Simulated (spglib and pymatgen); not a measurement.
Space group R-3, hexagonal axes (No. 148); a = 9.5323 Å, b = 9.5323 Å, c = 11.8765 Å, α = 90.00°, β = 90.00°, γ = 120.00°

```json
[
 {"atom": "Ho", "site": "3a", "symmetry": "-3.", "x": "0.0000", "y": "0.0000", "z": "0.0000"},
 {"atom": "Mo", "site": "18f", "symmetry": "1", "x": "0.0183", "y": "0.1717", "z": "0.4050"},
 {"atom": "Se", "site": "6c", "symmetry": "3.", "x": "0.0000", "y": "0.0000", "z": "0.2362"},
 {"atom": "Se", "site": "18f", "symmetry": "1", "x": "0.3800", "y": "0.0068", "z": "0.2501"}
]
```

Q: Which tensor components does the point group allow?

A: 
- Point group = -3
- Centre of inversion = yes
- Chiral (Sohncke) group = no
- Spontaneous polarisation = forbidden
- Dielectric tensor = 2 independent; non-zero ε11, ε22, ε33
- Piezoelectric tensor = all zero
- Elastic tensor = 7 independent; non-zero C11, C12, C13, C14, C15, C22, C23, C24, C25, C33, C44, C46, C55, C56, C66

(Cartesian frame: a along x, b in the xy plane; Voigt indices.)

The structure is the DFT-relaxed one (GGA, GGA+U or r2SCAN) of Materials Project entry mp-1104260. Worked out with spglib and pymatgen to 0.01 Å.
